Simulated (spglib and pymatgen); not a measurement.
Space group C2/m (No. 12); a = 13.0444 Å, b = 9.2154 Å, c = 9.2485 Å, α = 90.00°, β = 134.80°, γ = 90.00°

```csv
atom,site,symmetry,x,y,z
Fe,4f,-1,0.2500,0.2500,0.5000
Sb,4i,m,0.3254,0.0000,0.4853
Sb,4i,m,0.3497,0.0000,0.1984
Sb,8j,1,0.0100,0.1567,0.3482
Sb,8j,1,0.1555,0.3374,0.1658
Pd,4e,-1,0.2500,0.2500,0.0000
```

**Question.** Which lines does a powder of this crystal give with Co Kα radiation (λ = 1.79026 Å)?

**Answer.** Simulated powder pattern, Co Kα, λ = 1.79026 Å (kinematic, ideal powder, no thermal factors, no anomalous dispersion; the 30 strongest lines at most, above 1 %, up to 2θ = 90°):

| 2θ (°) | d (Å) | I/Imax (%) | hkl |
|---|---|---|---|
| 15.76 | 6.531 | 9.6 | (110) |
| 22.40 | 4.608 | 9.5 | (020) |
| 27.46 | 3.771 | 12 | (021) |
| 35.55 | 2.932 | 13 | (201) |
| 35.57 | 2.930 | 29 | (-2 0 3) |
| 35.63 | 2.926 | 80 | (310) |
| 35.66 | 2.924 | 17 | (-3 1 3) |
| 35.71 | 2.919 | 54 | (-4 0 3) |
| 35.76 | 2.915 | 100 | (-1 3 1)+(130) |
| 42.35 | 2.478 | 17 | (-1 1 3) |
| 42.43 | 2.474 | 33 | (221) |
| 42.52 | 2.468 | 12 | (-1 3 2) |
| 42.58 | 2.465 | 17 | (-5 1 3) |
| 42.60 | 2.464 | 22 | (-3 3 2) |
| 51.15 | 2.074 | 10 | (-2 0 4) |
| 51.30 | 2.068 | 12 | (420) |
| 51.34 | 2.067 | 18 | (-4 2 4) |
| 51.40 | 2.064 | 11 | (-6 0 2) |
| 51.44 | 2.062 | 18 | (240) |
| 51.45 | 2.062 | 12 | (-2 4 2) |
| 56.51 | 1.891 | 12 | (-2 2 4) |
| 56.74 | 1.884 | 14 | (-6 2 2) |
| 56.81 | 1.882 | 11 | (-4 4 2) |
| 59.16 | 1.813 | 9.5 | (-3 3 4) |
| 59.22 | 1.812 | 11 | (241)+(-6 0 5) |
| 59.29 | 1.810 | 11 | (-5 3 4) |
| 59.31 | 1.809 | 10 | (-7 1 3) |
| 59.32 | 1.809 | 9.2 | (-4 4 1)+(-7 1 4) |
| 81.98 | 1.365 | 12 | (531) |
| 82.29 | 1.360 | 15 | (-2 6 3)+(-9 1 6) |

The structure is the DFT-relaxed one (GGA, GGA+U or r2SCAN) of Materials Project entry mp-1224896. Worked out with spglib and pymatgen to 0.01 Å.
